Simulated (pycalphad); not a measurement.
**Phase fractions of Al-48.38Cu (wt.%)**

All values are pycalphad results on the COST 507 light-alloy database (1999) (1 atm), not direct measurements. The database dates from 1999; later assessments differ in places, in temperatures and in the compounds included. Phase fractions are per mole of atoms. Diffusion is slow at the low end, where real alloys seldom reach equilibrium.

```tsv
T (K)	liquid	ALCU_THETA	fcc
875	1.000	-	-
850	0.443	0.557	-
825	0.247	0.753	-
800	-	0.884	0.116
775	-	0.880	0.120
750	-	0.876	0.124
725	-	0.873	0.127
700	-	0.869	0.131
675	-	0.867	0.133
650	-	0.864	0.136
625	-	0.862	0.138
600	-	0.860	0.140
575	-	0.859	0.141
550	-	0.857	0.143
525	-	0.857	0.143
500	-	0.856	0.144
475	-	0.855	0.145
450	-	0.855	0.145
425	-	0.855	0.145
400	-	0.854	0.146
```

Database names, with the compositions (at.%) that they take in these runs: ALCU_THETA: Al 67 Cu 32.
